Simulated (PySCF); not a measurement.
Level of theory: PBE0-D3(BJ)/def2-TZVP in PySCF. Gas-phase values, no solvent. 

Reference species (SMILES): `[CH2]` (lower triplet) (neutral, multiplicity 3).

| Item | Result |
|---|---|
| highest occupied spin orbital | -7.17 eV |

Changed species: `C[CH]` (lower triplet) (X = methyl, multiplicity 3; the reference has X = H, multiplicity 3).

Problem. What does the change do to the highest occupied spin orbital?

Solution. the highest occupied spin orbital rises by 1.07 eV, to -6.10 eV.
